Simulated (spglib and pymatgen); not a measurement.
BaLaSi₂ in Cmcm

```cif
data_Ba4La4Si8
_chemical_formula_sum 'Ba4 La4 Si8'
_space_group_name_H-M_alt 'Cmcm'
_space_group_IT_number 63
_space_group_name_Hall '-C 2c 2'
_cell_length_a 4.67112
_cell_length_b 15.10824
_cell_length_c 6.75124
_cell_angle_alpha 90.000
_cell_angle_beta 90.000
_cell_angle_gamma 90.000
loop_
_atom_site_label
_atom_site_type_symbol
_atom_site_symmetry_multiplicity
_atom_site_Wyckoff_symbol
_atom_site_fract_x
_atom_site_fract_y
_atom_site_fract_z
_atom_site_occupancy
Ba1 Ba 4 c 0.00000 0.27841 0.25000 1
La1 La 4 c 0.00000 0.54764 0.25000 1
Si1 Si 8 f 0.00000 0.07418 0.56898 1
```

Problem. Decompose the zone-centre vibrations into irreducible representations and say which are IR or Raman active.

Solution. Point group mmm, 8 atoms in the primitive cell, 24 modes. Γ = 4Ag + 3B1g + B2g + 4B3g + Au + 4B1u + 4B2u + 3B3u. Acoustic: B1u + B2u + B3u. IR active: 3B1u + 3B2u + 2B3u. Raman active: 4Ag + 3B1g + B2g + 4B3g. Silent: Au. (Labels as in phonopy's character tables, standard setting.)

Coordinates from mp-1078225 of the Materials Project (computed, not measured). Analysis: spglib and pymatgen, 0.01 Å.
